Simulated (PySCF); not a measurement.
Gas-phase reaction: SiO(OH)2 + H3SiOH → 2 SiO2 + 6 H

Method: PySCF energies plus ideal-gas RRHO corrections (1 bar). † marks an energy on the PBE0/def2-TZVP geometry and frequencies; other levels use their own. MP2 freezes the core. 6-31G* has spherical d functions here. Open shells (unrestricted): H (multiplicity 2); the rest are closed-shell singlets. B3LYP is the form with VWN-RPA correlation. SiO(OH)2, H3SiOH: computed as isolated molecules; such fragments, hydroxides, amides, oligomers or adducts are transient or little studied in the gas. MP2 isn't extrapolated to the basis-set limit.

PBE/def2-TZVP† gives ΔH°(298 K) = 1724 kJ.

What do MP2/def2-SVP†, B3LYP/6-31G*, ωB97M-V/def2-TZVP† give?

MP2/def2-SVP†: 1676 kJ; B3LYP/6-31G*: 1806 kJ; ωB97M-V/def2-TZVP†: 1843 kJ. For scale, ΔH°(298 K) is 1724 kJ at this level, 1843 kJ at ωB97M-V/def2-TZVP†, and runs from 1604 to 1943 kJ over the 20 levels computed.
